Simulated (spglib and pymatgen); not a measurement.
# MgPd₃: one structure

```
MgPd3
1.0
   -1.96531     1.96531     7.89622
    1.96531    -1.96531     7.89622
    1.96531     1.96531    -7.89622
Mg Pd
2 6
Cartesian
  0.00000   0.00000   1.95147
  0.00000   0.00000  13.84097
  1.96531   0.00000   0.00000
  0.00000   1.96531   0.00000
  1.96531   0.00000   3.94811
  0.00000   1.96531   3.94811
  0.00000   0.00000   5.91695
  0.00000   0.00000   9.87549
```

### Question
Give the reciprocal lattice vectors (with 2π) and the volume of the Brillouin zone.

### Answer
rows in 1/Å:
```
0.0000  1.5985  0.3979
1.5985  0.0000  0.3979
1.5985  1.5985  0.0000
```

Zone volume 2.033 Å⁻³.

### Question
How many irreducible k-points remain of a Γ-centred 16×16×16 mesh, with time reversal?

### Answer
349 of 4096.

Structure: Materials Project mp-12742, relaxed with DFT. (spglib and pymatgen; tolerance 0.01 Å.)
